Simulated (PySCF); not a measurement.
Gas-phase reaction: SnH2 + 2 Cl + 2 O → SnO2 + 2 HCl

Method: PySCF energies (xtb for GFN2) plus ideal-gas RRHO corrections (1 bar). † marks an energy on the PBE0/def2-TZVP geometry and frequencies; other levels use their own. Open shells (unrestricted): Cl (multiplicity 2, electronic degeneracy 6), O (multiplicity 3, electronic degeneracy 9); the rest are closed-shell singlets. GFN2 has no spin-polarisation term. Spin-orbit splitting is ignored; it lowers the true energy and changes the entropy of Cl, O. Sn: scalar-relativistic def2 core potential, no spin-orbit coupling. SnH2, SnO2: computed as isolated molecules; such fragments, hydroxides, amides, oligomers or adducts are transient or little studied in the gas. The harmonic model lacks anharmonicity and excited electronic states, which grow with temperature; levels with a mode under 35 cm⁻¹ are left out.

| level | ΔE electronic, kJ | ΔH°(298 K), kJ | ΔS°(298 K), J/K | ΔG°(1800 K), kJ |
|---|---|---|---|---|
| BLYP/def2-TZVP† | -1179 | -1162 | -260 | -675 |
| GFN2-xTB | -1712 | -1698 | -251 | -1228 |
| HF/def2-TZVP† | -416 | -399 | -260 | 88 |
| PBE/def2-TZVP† | -1246 | -1229 | -260 | -741 |
| PBE0/def2-QZVP† | -1117 | -1100 | -260 | -612 |
| PBE0/def2-TZVP | -1103 | -1085 | -260 | -598 |
ΔH° is lowest at GFN2-xTB and highest at HF/def2-TZVP†. No reference value is set beside these.
